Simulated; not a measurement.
# La_i (4-fold void) in BaLa2S4 (I-42d): charge-transition levels and formation energies

Charge states of La_i (4-fold void) in BaLa2S4 (I-42d), set against the band edges. Model: a cell of 56 host atoms with 1 La put in.

Main program and level: unnamed code; place-levels on PBEsol runs: charge-transition levels and formation energies with image-charge correction and potential alignment at the atomic sites.

### 1. The structure

The cell holds 57 atoms: 8 Ba, 17 La and 32 S. Cell: a = 12.447 Å, b = 12.447 Å, c = 12.477 Å, α = 59.9°, β = 59.9°, γ = 60.2°. It derives from BaLa2S4 (space group I-42d). Nearest the centre at fractional (0.632, 0.753, 0.474): La57 at 0.00 Å, S54 at 2.43 Å, Ba8 at 2.43 Å, S31 at 2.43 Å, S52 at 2.43 Å, S39 at 2.71 Å, La11 at 2.76 Å, La19 at 2.78 Å.

Screening for the image-charge correction: ε∞ = (7.76, 7.76, 7.54), ε0 = (20.97, 20.97, 18.13), from a response run on this crystal (DFPT, PBEsol) at that run's own cell.

The cell's shortest repeat is 12.4 Å.

### 2. Charge states

Levels follow from differences of total energies between charge states, each relaxed by itself.

Each atom starts 0.05 Å or so off its site in a random direction. Forces are taken at one point at (¼, ¼, ¼). The cell holds 1 electron fewer than the neutral one, with a uniform background that keeps it neutral on the whole.

The sampling was tested on the host first: at the k-points planned (1x1x1 shifted 0.25 0.25 0.25) its energy lies 0.005 eV an atom from the dense-mesh value, under the bound of 0.02 eV set for this test; that bounds the host's error, not the defect's.

One of the inputs; charge, spin and start change from state to state.

Input file qp1.relax/input.yaml:

```yaml
crystal:
  lattice:
    - [0.0, 8.82241619, 8.7801378]
    - [8.82241619, 0.0, 8.7801378]
    - [8.82241619, 8.82241619, 0.0]
  atoms:
    - { symbol: Ba, position: [0.125, 0.625, 0.375] }
    - { symbol: Ba, position: [0.375, 0.875, 0.625] }
[... 5 atom lines left out ...]
    - { symbol: Ba, position: [0.75, 0.75, 0.25] }
[... 2 atom lines left out ...]
    - { symbol: La, position: [0.62368137, 0.50131863, 0.62631863] }
[... 1 atom line left out ...]
    - { symbol: La, position: [-0.00131863, 0.37631863, 0.37368137] }
    - { symbol: La, position: [0.24868137, 0.62631863, 0.62368137] }
[... 1 atom line left out ...]
    - { symbol: La, position: [0.74868137, 0.12631863, 0.12368137] }
[... 1 atom line left out ...]
    - { symbol: La, position: [0.50131863, 0.62368137, 0.24868137] }
    - { symbol: La, position: [0.75131863, 0.87368137, 0.49868137] }
[... 2 atom lines left out ...]
    - { symbol: La, position: [0.37631863, -0.00131863, 0.25131863] }
[... 1 atom line left out ...]
    - { symbol: La, position: [0.87631863, 0.49868137, 0.75131863] }
[... 1 atom line left out ...]
    - { symbol: S, position: [0.48611748, 0.07415068, 0.59321553] }
[... 4 atom lines left out ...]
    - { symbol: S, position: [0.57415068, 0.98611748, 0.34651631] }
[... 3 atom lines left out ...]
    - { symbol: S, position: [0.71821553, 0.47151631, 0.36111748] }
[... 3 atom lines left out ...]
    - { symbol: S, position: [0.61111748, 0.69915068, 0.72151631] }
[... 4 atom lines left out ...]
    - { symbol: S, position: [0.94915068, 0.86111748, 0.21821553] }
[... 1 atom line left out ...]
    - { symbol: S, position: [0.34321553, 0.59651631, 0.82415068] }
    - { symbol: S, position: [0.59321553, 0.84651631, 0.07415068] }
[... 4 atom lines left out ...]
    - { symbol: S, position: [0.84651631, 0.59321553, 0.48611748] }
[... 1 atom line left out ...]
    - { symbol: S, position: [0.47151631, 0.71821553, 0.44915068] }
[... 2 atom lines left out ...]
    - { symbol: La, position: [0.632083, 0.75298, 0.473742] }
  host:
    repeats: [1, 1, 1]
    atoms:
      - { symbol: Ba, position: [0.125, 0.625, 0.375] }
      - { symbol: Ba, position: [0.375, 0.875, 0.625] }
      # ... 54 more atoms of the perfect host
total_charge: 1
basis:
  ecutwfc: 420
  xc_grid: 2
hamiltonian:
  xc: pbesol
kpoints:
  mp_grid: { grid: [1, 1, 1], shift: [0.25, 0.25, 0.25] }
scf:
  occupations: { method: fixed }
  max_iter: 80
output:
  forces: true
  charged_corrections:
    epsilon: [7.76, 7.76, 7.54]
    static_epsilon: [20.97, 20.97, 18.13]
    defect_position: [0.632083, 0.75298, 0.473742]
relax:
  f_tol: 0.02
  max_steps: 80
  random_displacement: { amplitude: 0.05, seed: 6003 }
checkpoint:
  write: "../qp1.relax.run"
  compress: false
  write_wavefunctions: true
  write_every: 100000
```

Launch:

```bash
$ dft run input.yaml --threads 4 --pin off --max-ram 14131MiB --backend cpu --events-out ev --progress --plain --runs-dir out
```

The relaxed structure is kept and the sampling changed to a 2×2×2 shifted mesh.

The run of this state that the levels use, under PBEsol:

Input file qp1.point/input.yaml:

```yaml
crystal:
  checkpoint: "../qp1.relax.run"
  host: checkpoint
total_charge: 1
basis:
  ecutwfc: 420
  xc_grid: 2
hamiltonian:
  xc: pbesol
kpoints:
  mp_grid: { grid: [2, 2, 2], shift: [0.5, 0.5, 0.5] }
scf:
  occupations: { method: fermi_dirac, width: 0.01 }
  max_iter: 80
output:
  forces: true
  eigenvalues: true
  charged_corrections:
    epsilon: [7.76, 7.76, 7.54]
    static_epsilon: [20.97, 20.97, 18.13]
    defect_position: [0.632083, 0.75298, 0.473742]
  eigenstates: { localisation: true }
  populations: true
  band_densities: [{ bands: [v1, v1] }, { bands: [c1, c1] }]
  write_density: true
  write_potential: true
  volumetric_format: npy
checkpoint:
  read: "../qp1.relax.run"
  write: "../qp1.point.run"
  compress: false
  write_wavefunctions: false
  write_every: 100000
```

Relaxations under PBEsol at one point at (¼, ¼, ¼); times on 4 threads of Intel Xeon Platinum 8488C (Sapphire Rapids), shared host:

```csv
charge,moment (μB),occupations,outcome,steps,largest displacement against the far atoms (Å),time
0,1,fixed,converged,10,0.39,6.2 min
+1,0,fixed,converged,7,0.32,90 s
+2,1,fixed,converged,6,0.37,2.9 min
+3,0,fixed,converged,8,0.48,1.8 min
+1,2,fixed,converged,10,0.42,4.9 min
```

Single points under PBEsol at a 2×2×2 shifted mesh; times on 4 threads of Intel Xeon Platinum 8488C (Sapphire Rapids), shared host:

```csv
charge,moment (μB),occupations,outcome,time
0,1,fermi-dirac,converged,5.8 min
+1,0,fermi-dirac,converged,1.9 min
+2,1,fermi-dirac,converged,4.2 min
+3,0,fermi-dirac,converged,99 s
+1,2,fermi-dirac,converged,3.9 min
```

Distances (Å) from La57 to the nearest atoms after relaxation with PBEsol:

```csv
charge,moment (μB),1.,2.,3.,4.,5.,6.
0,1,S 2.62,S 2.66,S 2.71,S 2.72,La 2.89,Ba 3.01
+1,0,S 2.66,S 2.66,S 2.66,S 2.67,La 2.98,La 2.99
+1,2,S 2.61,S 2.64,S 2.70,S 2.71,La 2.96,Ba 3.04
+2,1,S 2.64,S 2.64,S 2.65,S 2.65,Ba 3.04,Ba 3.05
+3,0,S 2.61,S 2.62,S 2.62,S 2.63,Ba 3.08,Ba 3.09
```

### 3. place-levels, PBEsol

A charged cell interacts with its images and the background, and its potential has another zero than the host's. place-levels removes the first by a point-charge model, screened by the static dielectric constant since the ions have relaxed around the charge, and the second by comparing potentials at atoms far from the defect.

The host is a run of the defect-free crystal in the same cutoffs, grids and k-points, so that basis and sampling errors cancel in part in the differences. Its band edges come from a run of the primitive cell that searches the zone for them. Chemical potentials are energies per atom of La (dhcp), run with the same functional and cutoff.

Input file levels.point.yaml:

```yaml
host:
  run: host.point.run
  levels_from: { run: edges.point.run }
states: [q0_M1.point.run, qp1.point.run, qp2_M1.point.run, qp3.point.run, qp1_M2.point.run]
geometry_from:
  q0_M1.point.run: q0_M1.relax.run
  qp1.point.run: qp1.relax.run
  qp2_M1.point.run: qp2_M1.relax.run
  qp3.point.run: qp3.relax.run
  qp1_M2.point.run: qp1_M2.relax.run
  host.point.run: host.relax.run
chemical_potentials:
  La:
    energy: -6161.276904
    dataset: "<sha256 of the dataset>"
epsilon: [7.76, 7.76, 7.54]
static_epsilon: [20.97, 20.97, 18.13]
vertical:
  - { from: qp1.point.run, to: qp1.point_neutral.run }
  - { from: qp2_M1.point.run, to: qp2_M1.point_neutral.run }
  - { from: qp3.point.run, to: qp3.point_neutral.run }
  - { from: qp1_M2.point.run, to: qp1_M2.point_neutral.run }
```

Launch:

```bash
$ dft place-levels levels.point.yaml -- --threads 4 --pin off --max-ram 14131MiB
```

Numbers of over 12 decimals in the logs are rounded to 6 here.

The program printed:

```text
[... repeated set-up lines and file paths are left out, and long positions are rounded to six places ...]
(+3/+2) 1.009 eV above the valence edge, 0.916 eV under the conduction edge
(+2/+1) 1.294 eV above the valence edge, 0.631 eV under the conduction edge
(+1/0) 1.743 eV above the valence edge, 0.182 eV under the conduction edge
formation energy of charge +3: +0.290 eV with the Fermi level at the valence edge
formation energy of charge +2: +1.300 eV with the Fermi level at the valence edge
formation energy of charge +1: +2.593 eV with the Fermi level at the valence edge
formation energy of charge 0: +4.336 eV with the Fermi level at the valence edge
vertical +1 to 0: no energy, since no alignment is typed
  the change from vertical[0].from (qp1.point.run) to vertical[0].to (qp1.point_neutral.run): by its potential at epsilon [7.76, 7.76, 7.54] it stands at 0.642 0.752 0.520, with an rms radius of about 5.1 Å (2.5 3.7 2.5 Å across the planes of the cell's [...]
vertical +2 to 0: no energy, since no alignment is typed
  the change from vertical[1].from (qp2_M1.point.run) to vertical[1].to (qp2_M1.point_neutral.run): by its potential at epsilon [7.76, 7.76, 7.54] it stands at 0.639 0.744 0.513, with an rms radius of about 4.6 Å (2.5 3.0 2.5 Å across the planes of the cell's [...]
vertical +3 to 0: no energy, since no alignment is typed
  the change from vertical[2].from (qp3.point.run) to vertical[2].to (qp3.point_neutral.run): by its potential at epsilon [7.76, 7.76, 7.54] it stands at 0.644 0.733 0.495, with an rms radius of about 4.5 Å (2.4 2.8 2.6 Å across the planes of the cell's [...]
vertical +1 to 0: no energy, since no alignment is typed
  the change from vertical[3].from (qp1_M2.point.run) to vertical[3].to (qp1_M2.point_neutral.run): by its spins about the atoms it stands at 0.643 0.695 0.545, with an rms radius of about 3.2 Å (1.6 2.1 1.7 Å across the planes of the cell's vectors); [...]
  edges by pbesol of host.levels_from (edges.point.run), its mesh sampled to repeats of 38.14 Å (the valence edge +0.079 eV and the conduction edge -0.143 eV from those of the host's own run), gap 1.925 eV; the host is sampled to repeats of 24.89 Å
  the defect's cells are sampled to repeats of 24.89 Å, like sampling
  charge +3: -180110.5668 eV with its correction of +2.014 eV, at epsilon [20.97, 20.97, 18.13], aligned at sites: +0.3898 eV, mean over 16 atomic sites at or beyond 6.22 Å from the defect at [0.6321, 0.7530, 0.4737], with +0.000000 for the charge's moments [...]
  charge +2: -180100.5892 eV with its correction of +1.156 eV, at epsilon [20.97, 20.97, 18.13], aligned at sites: +0.3906 eV, mean over 16 atomic sites at or beyond 6.22 Å from the defect at [0.6321, 0.7530, 0.4737], with -0.002174 for the charge's moments [...]
  charge +1: -180090.3272 eV with its correction of +0.489 eV, at epsilon [20.97, 20.97, 18.13], aligned at sites: +0.3955 eV, mean over 16 atomic sites at or beyond 6.22 Å from the defect at [0.6321, 0.7530, 0.4737], with -0.001869 for the charge's moments [...]
  charge 0: +0.000 eV for its dipole among its images, +0.000 omitted
  charge +1: states[4] (qp1_M2.point.run) stands 0.196 eV higher, with a moment of 2.00 μB against 0.00
  of states[3] (qp3.point.run): it parts from the run at its places by a charge that spreads by about 2.8 Å along one vector (1.8 Å or more is wide), by its potential at epsilon [7.76, 7.76, 7.54], taken for that of held ions (one typed too small widens it), [...]
  of states[2] (qp2_M1.point.run): it parts from the run at its places by a charge that spreads by about 3 Å along one vector (1.8 Å or more is wide), by its potential at epsilon [7.76, 7.76, 7.54], taken for that of held ions (one typed too small widens it), [...]
  of states[1] (qp1.point.run): it parts from the run at its places by a charge that spreads by about 3.7 Å along one vector (1.8 Å or more is wide), by its potential at epsilon [7.76, 7.76, 7.54], taken for that of held ions (one typed too small widens it), [...]
  of states[0] (q0_M1.point.run): its displacements don't fall off away from the defect: farther atoms stand 0.042 Å off the host's places. [...]
  of states[4] (qp1_M2.point.run): it parts from the run at its places by a charge that spreads by about 2.1 Å along one vector (1.8 Å or more is wide), by the spins about the atoms, where the cell does not tell a trapped carrier from a band state. [...]
  of vertical[0].from (qp1.point.run): its displacements don't fall off away from the defect: farther atoms stand 0.041 Å off the host's places. [...]
  vertical[0].to (qp1.point_neutral.run): levels filled in part (TS 0.004 eV): its energy is of no whole electron's
  of vertical[0].to (qp1.point_neutral.run): its displacements don't fall off away from the defect: farther atoms stand 0.041 Å off the host's places. [...]
  of vertical[1].from (qp2_M1.point.run): its displacements don't fall off away from the defect: farther atoms stand 0.051 Å off the host's places. [...]
  vertical[1].to (qp2_M1.point_neutral.run): levels filled in part (TS 0.004 eV): its energy is of no whole electron's
  of vertical[1].to (qp2_M1.point_neutral.run): its displacements don't fall off away from the defect: farther atoms stand 0.051 Å off the host's places. [...]
  of vertical[2].from (qp3.point.run): its displacements don't fall off away from the defect: farther atoms stand 0.064 Å off the host's places. [...]
  vertical[2].to (qp3.point_neutral.run): levels filled in part (TS 0.007 eV): its energy is of no whole electron's
  of vertical[2].to (qp3.point_neutral.run): its displacements don't fall off away from the defect: farther atoms stand 0.064 Å off the host's places. [...]
  of vertical[3].from (qp1_M2.point.run): its displacements don't fall off away from the defect: farther atoms stand 0.049 Å off the host's places. [...]
  of vertical[3].to (qp1_M2.point_neutral.run): its displacements don't fall off away from the defect: farther atoms stand 0.049 Å off the host's places. [...]
```

Wall time 0.6 s (4 threads of Intel Xeon Platinum 8488C (Sapphire Rapids), shared host).

Levels between the charges placed, in eV above the valence top:

```csv
,gap (eV),(+3/+2),(+2/+1),(+1/0)
PBEsol,1.92,1.01,1.29,1.74
```

Corrections by state:

```csv
charge,moment (μB),image terms and alignment (eV),band filling (eV),ε used,"over the lowest of its charge, as the program ranks them, band filling apart (eV)"
+3,0.0,2.014,-,"principal values (18.13, 20.97, 20.97)",0.000
+2,1.0,1.156,-,"principal values (18.13, 20.97, 20.97)",0.000
+1,0.0,0.489,-,"principal values (18.13, 20.97, 20.97)",0.000
0,1.0,0.000,-,-,0.000
+1,2.0,0.497,-,"principal values (18.13, 20.97, 20.97)",0.196
```

The charged structures listed were also run neutral, and place-levels reads from each pair, by the potential or the spins, how wide the charge is by which they differ; that can be the carrier of either run.

```csv
charge,rms radius (Å),spread where it is widest against the cell (Å),wide from (Å),reading
+3,4.5,2.83,1.76,wide
+2,4.6,2.97,1.76,wide
+1,5.1,3.68,1.76,wide
```

The neutral runs of these pairs need not share the spin of the lowest neutral state, and very wide values only mean spread over the cell.

From the program's caveats on the states, each cut to its opening words:

- charge +3: it parts from the run at its places by a charge that spreads by about 2.8 Å along one vector (1.8 Å or more is wide), by its potential at epsilon [7.76, 7.76, [...]
- charge +3: its displacements don't fall off away from the defect: farther atoms stand 0.064 Å off the host's places
- charge +2 (1 μB): it parts from the run at its places by a charge that spreads by about 3 Å along one vector (1.8 Å or more is wide), by its potential at epsilon [7.76, 7.76, [...]
- charge +2 (1 μB): its displacements don't fall off away from the defect: farther atoms stand 0.051 Å off the host's places
- charge +1: it parts from the run at its places by a charge that spreads by about 3.7 Å along one vector (1.8 Å or more is wide), by its potential at epsilon [7.76, 7.76, [...]
- charge +1: its displacements don't fall off away from the defect: farther atoms stand 0.041 Å off the host's places
- charge 0 (1 μB): its displacements don't fall off away from the defect: farther atoms stand 0.042 Å off the host's places
- charge +1 (2 μB): it parts from the run at its places by a charge that spreads by about 2.1 Å along one vector (1.8 Å or more is wide), by the spins about the atoms, where the [...]
- charge +1 (2 μB): its displacements don't fall off away from the defect: farther atoms stand 0.049 Å off the host's places
- charge +1 (2 μB): its moments are held at its close (magnetization.spin_locking), by a field of 0.029 eV a Bohr magneton, and its energy and levels are of the state that this [...]

Chemical potentials of the elements' reference phases, run alike. Formation energies (elemental references), with the Fermi level at the valence top and at the conduction bottom (gap 1.92 eV):

```csv
charge,at valence top (eV),at conduction bottom (eV),correction included (eV)
+3,0.29,6.06,2.01
+2,1.30,5.15,1.16
+1,2.59,4.52,0.49
0,4.34,4.34,0.00
```

Fermi level (eV), lowest formation energy (eV) and a bar:
```
     0.00       0.29 
     0.17       0.81 ####
     0.35       1.34 ########
     0.52       1.86 ############
     0.70       2.39 ################
     0.87       2.91 ###################
     1.05       3.40 #######################
     1.23       3.75 ##########################
     1.40       3.99 ###########################
     1.58       4.17 #############################
     1.75       4.34 ##############################
     1.92       4.34 ##############################
```

### 4. Effect of the sampling

The relaxations' own energies give the levels at their sampling, for comparison.

Input file levels.relax_mesh.yaml:

```yaml
host:
  run: host.relax.run
  levels_from: { run: edges.relax.run }
states: [q0_M1.relax.run, qp1.relax.run, qp2_M1.relax.run, qp3.relax.run, qp1_M2.relax.run]
chemical_potentials:
  La:
    energy: -6161.276904
    dataset: "<sha256 of the dataset>"
```

Launch:

```bash
$ dft place-levels levels.relax_mesh.yaml -- --threads 4 --pin off --max-ram 14131MiB
```

The program printed:

```text
(+3/+2) 0.966 eV above the valence edge, 0.959 eV under the conduction edge
(+2/+1) 1.204 eV above the valence edge, 0.721 eV under the conduction edge
(+1/0) 1.700 eV above the valence edge, 0.224 eV under the conduction edge
formation energy of charge +3: +0.248 eV with the Fermi level at the valence edge
formation energy of charge +2: +1.214 eV with the Fermi level at the valence edge
formation energy of charge +1: +2.417 eV with the Fermi level at the valence edge
formation energy of charge 0: +4.118 eV with the Fermi level at the valence edge
  edges by pbesol of host.levels_from (edges.relax.run), its mesh sampled to repeats of 38.14 Å (the valence edge +0.076 eV and the conduction edge -0.143 eV from those of the host's own run), gap 1.925 eV; the host is sampled to repeats of 12.45 Å
[... the lines on each state left out ...]
```

Wall time 0.21 s (4 threads).

Levels between neighbouring charges, in eV above the valence top:

```csv
,gap (eV),(+3/+2),(+2/+1),(+1/0)
"one point at (¼, ¼, ¼)",1.92,0.97,1.20,1.70
a 2×2×2 shifted mesh,1.92,1.01,1.29,1.74
```

Going from one point at (¼, ¼, ¼) to a 2×2×2 shifted mesh moves the levels that carry no band-filling term by up to 0.09 eV and formation energies against the elements by up to 0.22 eV.

### 5. Outcome

```
gap of the host                                                             : 1.92 eV (PBEsol)
level (plus 3/plus 2)                                                       : 1.01 eV above the valence top
level (plus 2/plus 1)                                                       : 1.29 eV above the valence top
level (plus 1/0)                                                            : 1.74 eV above the valence top
lowest of the charges placed, just above the valence top (0.02 eV)          : +3
lowest of the charges placed, just below the conduction bottom (0.02 eV)    : 0
lowest formation energy at mid-gap of the charges run, elemental references : 3.18 eV
```

In words: Of the charges placed (0, +1, +2 and +3), the lowest changes at 1.01 eV (+3/+2), 1.29 eV (+2/+1) and 1.74 eV (+1/0) above the valence top, in a gap of 1.92 eV. (+2/+1) and (+1/0) lie nearer to a band edge than the share of the finite-size correction in them (0.67 and 0.49 eV), and that correction holds for a localised charge alone. Charges above +3 and below 0 were not placed, so these runs say nothing of levels that involve them. States placed: +3 at 0 μB; +2 at 1 μB; +1 at 0 μB and 2 μB; 0 at 1 μB. Other spin states or structures, where not listed, weren't placed. Corrections reach 2.0 eV, so the cell is small for these charges and their levels are rough. Going from one point at (¼, ¼, ¼) to a 2×2×2 shifted mesh moves the levels that carry no band-filling term by up to 0.09 eV and formation energies against the elements by up to 0.22 eV. Keep in mind: PBEsol makes the gap too small and tends to spread out bound carriers; spin–orbit coupling, which can matter with heavy atoms, is left out; force components of up to 0.21 eV/Å remain in a run at the final settings.

[Logs are printed without paths, hosts, clocks, repeated set-up lines and the standing remarks that a program may print on its own settings, such as how far it seeks lower states.]

[Hosts, paths, dates, database ids (printed as entryN), source tags and the programs' standing remarks are cut or masked in the printed files.]

[Where a table of states has a column of steps, it counts the stored structures, which are thinned; the runs took as many ionic steps or more.]

[A defect's name tells the site on which it was built; relaxed atoms can leave that site.]

[For some hosts the program warned that the k-mesh of the response run may be too coarse for force constants and the static dielectric constant; such warnings are not shown here.]
